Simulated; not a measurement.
Molecule: disilene, Si2H4 (charge 0, singlet). 
Geometry from a B3LYP-D3(BJ)/def2-TZVP optimisation:
```xyz
6

Si    -1.0649    -0.0301     0.1741
Si     1.0649     0.0301    -0.1741
H     -1.8845     1.1541    -0.1595
H     -1.7937    -1.3004    -0.0278
H      1.8845    -1.1541     0.1595
H      1.7937     1.3004     0.0278
```

Basis-set convergence of Hartree-Fock and MP2 correlation energies (hartree) with the program. Cores are frozen in the correlated levels unless marked. Spin-orbit coupling is left out. No relativistic terms.

The Hartree-Fock reference is unstable (checked in the largest basis), which strains HF and MP2. 

```csv
basis,functions,E(HF),"E(corr, MP2)"
def2-SVP,56,-579.92876,-0.19974
def2-TZVPP,140,-580.13284,-0.24685
def2-QZVPP,260,-580.15031,-0.26402
```

Extrapolating the two largest sets (X = 3 and 4) as X^-3: E(corr) = (64·(-0.26402) - 27·(-0.24685))/37 = -0.2765 Eh, an estimate of the basis-set limit. The largest set recovers 95.5 % of it, the smallest 72.2 %.
